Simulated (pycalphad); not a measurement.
CALPHAD calculation (pycalphad, COST 507 light-alloy database (1999)), 1 atm. The database dates from 1999; later assessments differ in places, in temperatures and in the compounds included.

# Li-0.29Al (at.%): equilibrium cooling sequence

```json
[
 {"T (K)": "452.1", "phases above": "liquid", "phases below": "bcc + liquid"},
 {"T (K)": "447.9", "phases above": "bcc + liquid", "phases below": "AL4LI9 + bcc"}
]
```

Changes were sought between steps of 10 K, so a narrower field can be missed.

Database names, with the compositions (at.%) that they take in these runs: AL4LI9: Li 69 Al 31.
